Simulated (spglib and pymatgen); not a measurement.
This cell was written in a non-standard basis with a shifted origin.

```
CELL_PARAMETERS angstrom
     -6.77931     2.52898     0.00000
      0.00000    -5.05795     0.00000
      4.91563    -2.52898     4.73339
ATOMIC_POSITIONS crystal
  Al 0.75560 0.41165 0.13363
  Al 0.25560 0.91165 0.63363
  F  0.56380 0.14625 0.89859
  F  0.44740 0.60301 0.86867
  F  0.12423 0.84026 0.77752
  F  0.06380 0.22029 0.39859
  F  0.94740 0.67705 0.36867
  F  0.88697 0.61552 0.98974
  F  0.62423 0.20778 0.27752
  F  0.38697 0.98304 0.48974
  Tl 0.00560 0.17562 0.88363
  Tl 0.50560 0.64768 0.38363
```

**Question.** What is the symmetry of this crystal? Give space group, standard cell and sites.

**Answer.** Monoclinic, point group 2/m, Pearson symbol mS24; the primitive cell holds 12 atoms. Sites, in one of the equivalent choices of origin:

Space group C2/c (No. 15); a = 13.5586 Å, b = 5.0579 Å, c = 5.0871 Å, α = γ = 90.00°, β = 111.49°

```csv
atom,site,symmetry,x,y,z
Al,4d,-1,0.2500,0.2500,0.5000
Tl,4e,2,0.0000,0.7360,0.2500
F,8f,1,0.1124,0.1838,0.3561
F,8f,1,0.2716,0.0370,0.2350
```

Coordinates from mp-3751 of the Materials Project (computed, not measured). By spglib and pymatgen, symprec 0.01 Å.
